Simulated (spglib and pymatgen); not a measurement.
```cif
data_Ir6W2
_chemical_formula_sum 'Ir6 W2'
_space_group_name_H-M_alt 'P63/mmc'
_space_group_IT_number 194
_space_group_name_Hall '-P 6c 2c'
_cell_length_a 5.51517
_cell_length_b 5.51517
_cell_length_c 4.40917
_cell_angle_alpha 90.000
_cell_angle_beta 90.000
_cell_angle_gamma 120.000
loop_
_atom_site_label
_atom_site_type_symbol
_atom_site_symmetry_multiplicity
_atom_site_Wyckoff_symbol
_atom_site_fract_x
_atom_site_fract_y
_atom_site_fract_z
_atom_site_occupancy
Ir1 Ir 6 h 0.33244 0.16622 0.25000 1
W1 W 2 c 0.33333 0.66667 0.25000 1
```

### Question
Decompose the zone-centre vibrations into irreducible representations and say which are IR or Raman active.

### Answer
Point group 6/mmm, 8 atoms in the primitive cell, 24 modes. Γ = A1g + A2g + 2B1g + E1g + 3E2g + 2A2u + B1u + B2u + 3E1u + E2u. Acoustic: A2u + E1u. IR active: A2u + 2E1u. Raman active: A1g + E1g + 3E2g. Silent: A2g + 2B1g + B1u + B2u + E2u. (Labels as in phonopy's character tables, standard setting.)

Structure: Materials Project mp-30745, relaxed with DFT. Worked out with spglib and pymatgen to 0.01 Å.
